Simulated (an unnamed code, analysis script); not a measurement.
**TaRu: energy against the total moment**

Aim: the energy of TaRu as its total moment is fixed at a series of values, and its answer to a field.

Calculated with the unnamed code; PBE, PAW set soft_2.

This is a report of a sequence of runs, with most program output left out.

### 1. The structure

It takes space group Pm-3m (No. 221, cubic). The conventional cell has a = 3.187 Å, b = 3.187 Å, c = 3.187 Å, α = 90.00°, β = 90.00°, γ = 90.00°. Ta has 8 Ru at 2.76 Å nearest. Nearest to Ru lie 8 Ta at 2.76 Å. Farther neighbours are not listed.

### 2. Starting state

A collinear run comes first: it shows whether moments survive, and how large they are.

The input, input.yaml:

```yaml
crystal:
  lattice:
    - [3.187, 0.0, 0.0]
    - [0.0, 3.187, 0.0]
    - [0.0, 0.0, 3.187]
  atoms:
    - { symbol: Ta, position: [0.5, 0.5, 0.5] }
    - { symbol: Ru, position: [0.0, 0.0, 0.0], spin: 1.5 }
magnetization:
  spin_polarized: true
kpoints:
  mp_grid: { grid: [10, 10, 10] }
hamiltonian:
  xc: pbe
scf:
  occupations: { method: fermi_dirac, width: 0.2 }
  max_iter: 120
  convergence: { dr2_threshold: 1.0e-08 }
```

Command:

```console
$ dft run input.yaml --threads 1 --pin off --max-ram 2048MiB --backend cpu --events-out ev --progress --plain --runs-dir out
```

Wall time 4.9 s (1 thread of Intel Xeon Platinum 8375C at 2.90GHz (Ice Lake), shared host); peak memory 0.4 GiB.

The spin moment in the atom's sphere vanishes on all atoms.

Tables count atoms from 1; parts of the log count from 0.

The run ends non-magnetic, with a net moment of 0 μB a cell. The run left the order that was typed.

### 3. Without spin

The state without spin is the zero of E(M).

input.yaml, the sections that differ from step 2:

```yaml
crystal:
  lattice:
    - [3.187, 0.0, 0.0]
    - [0.0, 3.187, 0.0]
    - [0.0, 0.0, 3.187]
  atoms:
    - { symbol: Ta, position: [0.5, 0.5, 0.5] }
    - { symbol: Ru, position: [0.0, 0.0, 0.0] }
basis:
  ecutwfc: 420.0
output:
  eigenvalues: true
# kpoints, hamiltonian, scf: as in step 2
# magnetization: removed
```

Wall time 1.6 s (1 thread); peak memory 0.37 GiB.

### 4. Total moment fixed at 0.227 μB

Two Fermi levels, one a spin, hold the total moment exactly, which reaches states that a free run would leave.

input.yaml, the sections that differ from step 3:

```yaml
crystal:
  lattice:
    - [3.187, 0.0, 0.0]
    - [0.0, 3.187, 0.0]
    - [0.0, 0.0, 3.187]
  atoms:
    - { symbol: Ta, position: [0.5, 0.5, 0.5] }
    - { symbol: Ru, position: [0.0, 0.0, 0.0], spin: 0.227 }
magnetization:
  spin_polarized: true
  initial_magnetization: 0.227
  spin_locking: { lock_magnetization: hard }
# kpoints, hamiltonian, scf, basis: as in step 3
# output: removed
```

Wall time 4.1 s (1 thread); peak memory 0.38 GiB.

The energy is 5.06 meV from the state without spin, and the largest site carries 0.146 μB.

### 5. Total moment fixed at 0.455 μB

input.yaml, the sections that differ from step 4:

```yaml
crystal:
  lattice:
    - [3.187, 0.0, 0.0]
    - [0.0, 3.187, 0.0]
    - [0.0, 0.0, 3.187]
  atoms:
    - { symbol: Ta, position: [0.5, 0.5, 0.5] }
    - { symbol: Ru, position: [0.0, 0.0, 0.0], spin: 0.455 }
magnetization:
  spin_polarized: true
  initial_magnetization: 0.455
  spin_locking: { lock_magnetization: hard }
# kpoints, hamiltonian, scf, basis: as in step 4
```

It took 4.1 s on 1 thread; peak memory 0.39 GiB.

The energy is 21.5 meV from the state without spin, and the largest site carries 0.285 μB.

### 6. Total moment fixed at 1.591 μB

input.yaml, the sections that differ from step 5:

```yaml
crystal:
  lattice:
    - [3.187, 0.0, 0.0]
    - [0.0, 3.187, 0.0]
    - [0.0, 0.0, 3.187]
  atoms:
    - { symbol: Ta, position: [0.5, 0.5, 0.5] }
    - { symbol: Ru, position: [0.0, 0.0, 0.0], spin: 1.591 }
magnetization:
  spin_polarized: true
  initial_magnetization: 1.591
  spin_locking: { lock_magnetization: hard }
# kpoints, hamiltonian, scf, basis: as in step 5
```

Run time: 4.8 s. Hardware: 1 thread; peak memory 0.39 GiB.

The energy is 521 meV from the state without spin, and the largest site carries 0.844 μB.

### 7. Total moment fixed at 2.5 μB

input.yaml, the sections that differ from step 6:

```yaml
crystal:
  lattice:
    - [3.187, 0.0, 0.0]
    - [0.0, 3.187, 0.0]
    - [0.0, 0.0, 3.187]
  atoms:
    - { symbol: Ta, position: [0.5, 0.5, 0.5] }
    - { symbol: Ru, position: [0.0, 0.0, 0.0], spin: 2.5 }
magnetization:
  spin_polarized: true
  initial_magnetization: 2.5
  spin_locking: { lock_magnetization: hard }
# kpoints, hamiltonian, scf, basis: as in step 6
```

Run time: 4.9 s. Hardware: 1 thread; peak memory 0.39 GiB.

The energy is 1398 meV from the state without spin, and the largest site carries 1.30 μB.

The other 7 runs of this kind were made alike; their results stand in the table below.

### 8. No field, tight threshold

A field gives a second route to the same curve. A thousand tesla shift each spin by 58 meV, and the threshold is tightened so that small induced moments are resolved.

The input, input.yaml:

```yaml
crystal:
  lattice:
    - [3.187, 0.0, 0.0]
    - [0.0, 3.187, 0.0]
    - [0.0, 0.0, 3.187]
  atoms:
    - { symbol: Ta, position: [0.5, 0.5, 0.5] }
    - { symbol: Ru, position: [0.0, 0.0, 0.0], spin: 0.3 }
magnetization:
  spin_polarized: true
kpoints:
  mp_grid: { grid: [10, 10, 10] }
hamiltonian:
  xc: pbe
scf:
  occupations: { method: fermi_dirac, width: 0.2 }
  max_iter: 120
  convergence: { dr2_threshold: 1.0e-10 }
basis:
  ecutwfc: 420.0
```

The job ended after 4.6 s (1 thread; peak memory 0.39 GiB).

The net moment is 0 μB a cell.

### 9. Field of 1000 T

input.yaml: that of step 8 with these lines changed.

```diff
@@ -10,2 +10,3 @@
   spin_polarized: true
+  magnetic_field: 1000.0
 kpoints:
```

Run time: 4.4 s. Hardware: 1 thread; peak memory 0.38 GiB.

The net moment is 0.283 μB a cell.

3 more runs differ from these in the same keys alone and are tabled below.

### 10. The curves

Energy less the state without spin against total moment:

```csv
total moment (μB/cell),energy less the state without spin (meV/cell)
0.00,0
0.23,5.06
0.46,21.5
0.68,53.5
0.91,111
1.14,210
1.36,351
1.59,521
1.82,715
2.04,927
2.27,1155
2.50,1398
```

The field that holds a moment is half the difference of the two Fermi levels over μB.

The field that holds the moment by total moment:

```csv
total moment (μB/cell),field that holds the moment (T)
0.227,785
0.455,1765
0.682,3222
0.909,5774
1.136,9253
1.364,11946
1.591,13916
1.818,15455
2.045,16757
2.273,17920
2.500,18976
```

Site moments:

```csv
total (μB),Ta no. 1 (μB),Ru no. 2 (μB)
0.227,0.0533,0.1457
0.455,0.111,0.285
0.682,0.176,0.4098
0.909,0.2487,0.5167
1.136,0.317,0.6176
1.364,0.376,0.7274
1.591,0.4304,0.8438
1.818,0.4846,0.9617
2.045,0.5408,1.077
2.273,0.5995,1.19
2.5,0.6599,1.298
```

Total moment against field:

```csv
field (T),total moment (μB/cell)
0,0
100,0.0300
200,0.0599
500,0.148
1000,0.283
```

Three Landau terms miss the curve as a whole or at its small-moment end, and no Stoner analysis is made here.

### 11. Results

```json
{
 "state of the free run": "non-magnetic",
 "net moment of the free run": "0 μB",
 "energy of the free run from the state without spin": "0 meV a cell",
 "lowest of the fixed moments tried": "M = 0 μB, 0 meV",
 "dM/dB between 0 and 100 T": "0.300 μB a cell per 1000 T"
}
```

**Reading.** From parallel starts in this cell no moment survives, so no ferromagnetic state is found at this level (opposed orders were not tried); a cell moment of 0.5 μB costs 28 meV. E(M) is lowest at M = 0 and costs 1398 meV at 2.5 μB. The two routes can be compared: 1000 T induce 0.283 μB, and the fixed-moment runs need about 1008 T for that moment, by interpolation. The field acts on spins alone. The 16 fixed-moment and field runs took 73 s of wall time, added up. Energies are free energies at a smearing of 0.2 eV, and with partly filled levels differences shift, at times strongly, as the smearing goes to zero.

[Logs and program files are shortened in this print: banners, set-up blocks, solver, clock and traceback lines can be left out without a mark of their own.]

[Logs are printed without paths, hosts, clocks, repeated set-up lines and the standing remarks that a program may print on its own settings, such as how far it seeks lower states.]

[Hosts, paths, dates, database ids (printed as entryN), source tags and the programs' standing remarks are cut or masked in the printed files.]
